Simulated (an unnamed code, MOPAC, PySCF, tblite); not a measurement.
System: H₂Al, doublet: symmetric bend, bond length relaxed. Scanned: H-Al-H angle. Other coordinates (Al-H bond length) were minimised at B3LYP/def2-TZVP.

Computed with: UKS-B3LYP/LANL2DZ = unrestricted B3LYP/LANL2DZ, with its core potentials past Ne (PySCF 2.14.0); GFN2-xTB, 300 K electronic temperature (tblite); PM6, unrestricted, heats of formation (MOPAC); FCI/cc-pVTZ = full CI/cc-pVTZ, frozen core in the unnamed code.

Energies relative to the lowest point of each profile, in kcal/mol; the last columns give the difference from FCI:

```json
[
 {"a / °": "170.38", "UKS-B3LYP/LANL2DZ": "17.8", "GFN2-xTB": "3.6", "PM6": "15.3", "FCI/cc-pVTZ": "19.9", "UKS-B3LYP/LANL2DZ − FCI/cc-pVTZ": "-2.1", "GFN2-xTB − FCI/cc-pVTZ": "-16.3", "PM6 − FCI/cc-pVTZ": "-4.6"},
 {"a / °": "164.44", "UKS-B3LYP/LANL2DZ": "15.4", "GFN2-xTB": "3.1", "PM6": "13.0", "FCI/cc-pVTZ": "16.5", "UKS-B3LYP/LANL2DZ − FCI/cc-pVTZ": "-1.2", "GFN2-xTB − FCI/cc-pVTZ": "-13.4", "PM6 − FCI/cc-pVTZ": "-3.5"},
 {"a / °": "157.94", "UKS-B3LYP/LANL2DZ": "12.1", "GFN2-xTB": "2.7", "PM6": "10.0", "FCI/cc-pVTZ": "12.6", "UKS-B3LYP/LANL2DZ − FCI/cc-pVTZ": "-0.5", "GFN2-xTB − FCI/cc-pVTZ": "-9.9", "PM6 − FCI/cc-pVTZ": "-2.6"},
 {"a / °": "148.96", "UKS-B3LYP/LANL2DZ": "7.8", "GFN2-xTB": "2.1", "PM6": "5.8", "FCI/cc-pVTZ": "7.8", "UKS-B3LYP/LANL2DZ − FCI/cc-pVTZ": "0.0", "GFN2-xTB − FCI/cc-pVTZ": "-5.7", "PM6 − FCI/cc-pVTZ": "-2.0"},
 {"a / °": "140.08", "UKS-B3LYP/LANL2DZ": "4.2", "GFN2-xTB": "1.4", "PM6": "2.5", "FCI/cc-pVTZ": "4.1", "UKS-B3LYP/LANL2DZ − FCI/cc-pVTZ": "0.1", "GFN2-xTB − FCI/cc-pVTZ": "-2.6", "PM6 − FCI/cc-pVTZ": "-1.6"},
 {"a / °": "132.73", "UKS-B3LYP/LANL2DZ": "2.0", "GFN2-xTB": "0.8", "PM6": "0.7", "FCI/cc-pVTZ": "1.8", "UKS-B3LYP/LANL2DZ − FCI/cc-pVTZ": "0.2", "GFN2-xTB − FCI/cc-pVTZ": "-1.0", "PM6 − FCI/cc-pVTZ": "-1.1"},
 {"a / °": "124.68", "UKS-B3LYP/LANL2DZ": "0.5", "GFN2-xTB": "0.3", "PM6": "0.0", "FCI/cc-pVTZ": "0.4", "UKS-B3LYP/LANL2DZ − FCI/cc-pVTZ": "0.1", "GFN2-xTB − FCI/cc-pVTZ": "-0.1", "PM6 − FCI/cc-pVTZ": "-0.4"},
 {"a / °": "117.96", "UKS-B3LYP/LANL2DZ": "0.0", "GFN2-xTB": "0.0", "PM6": "0.5", "FCI/cc-pVTZ": "0.0", "UKS-B3LYP/LANL2DZ − FCI/cc-pVTZ": "0.0", "GFN2-xTB − FCI/cc-pVTZ": "0.0", "PM6 − FCI/cc-pVTZ": "0.5"},
 {"a / °": "107.91", "UKS-B3LYP/LANL2DZ": "0.8", "GFN2-xTB": "0.4", "PM6": "3.2", "FCI/cc-pVTZ": "1.1", "UKS-B3LYP/LANL2DZ − FCI/cc-pVTZ": "-0.3", "GFN2-xTB − FCI/cc-pVTZ": "-0.7", "PM6 − FCI/cc-pVTZ": "2.1"},
 {"a / °": "99.29", "UKS-B3LYP/LANL2DZ": "3.1", "GFN2-xTB": "1.7", "PM6": "7.5", "FCI/cc-pVTZ": "3.6", "UKS-B3LYP/LANL2DZ − FCI/cc-pVTZ": "-0.5", "GFN2-xTB − FCI/cc-pVTZ": "-1.9", "PM6 − FCI/cc-pVTZ": "3.9"},
 {"a / °": "91.23", "UKS-B3LYP/LANL2DZ": "6.9", "GFN2-xTB": "4.2", "PM6": "13.3", "FCI/cc-pVTZ": "7.6", "UKS-B3LYP/LANL2DZ − FCI/cc-pVTZ": "-0.8", "GFN2-xTB − FCI/cc-pVTZ": "-3.5", "PM6 − FCI/cc-pVTZ": "5.7"},
 {"a / °": "85.46", "UKS-B3LYP/LANL2DZ": "10.6", "GFN2-xTB": "6.8", "PM6": "18.6", "FCI/cc-pVTZ": "11.5", "UKS-B3LYP/LANL2DZ − FCI/cc-pVTZ": "-1.0", "GFN2-xTB − FCI/cc-pVTZ": "-4.7", "PM6 − FCI/cc-pVTZ": "7.1"},
 {"a / °": "74.24", "UKS-B3LYP/LANL2DZ": "20.7", "GFN2-xTB": "15.1", "PM6": "31.2", "FCI/cc-pVTZ": "21.8", "UKS-B3LYP/LANL2DZ − FCI/cc-pVTZ": "-1.0", "GFN2-xTB − FCI/cc-pVTZ": "-6.6", "PM6 − FCI/cc-pVTZ": "9.4"},
 {"a / °": "69.06", "UKS-B3LYP/LANL2DZ": "26.9", "GFN2-xTB": "20.9", "PM6": "38.0", "FCI/cc-pVTZ": "27.8", "UKS-B3LYP/LANL2DZ − FCI/cc-pVTZ": "-0.9", "GFN2-xTB − FCI/cc-pVTZ": "-6.9", "PM6 − FCI/cc-pVTZ": "10.2"},
 {"a / °": "60", "UKS-B3LYP/LANL2DZ": "40.0", "GFN2-xTB": "33.7", "PM6": "50.6", "FCI/cc-pVTZ": "40.4", "UKS-B3LYP/LANL2DZ − FCI/cc-pVTZ": "-0.4", "GFN2-xTB − FCI/cc-pVTZ": "-6.8", "PM6 − FCI/cc-pVTZ": "10.2"}
]
```

UKS-B3LYP/LANL2DZ is furthest from FCI/cc-pVTZ at 170.38 (-2.1 kcal/mol, below); its mean absolute difference over the points is 0.6 kcal/mol.

GFN2-xTB is furthest from FCI/cc-pVTZ at 170.38 (-16.3 kcal/mol, below); its mean absolute difference over the points is 5.3 kcal/mol.

PM6 is furthest from FCI/cc-pVTZ at 60 (10.2 kcal/mol, above); its mean absolute difference over the points is 4.3 kcal/mol.

The scan ran from 180.0 to 60.0; beyond the range shown the relaxed coordinates jump or full CI changes its symmetry label.
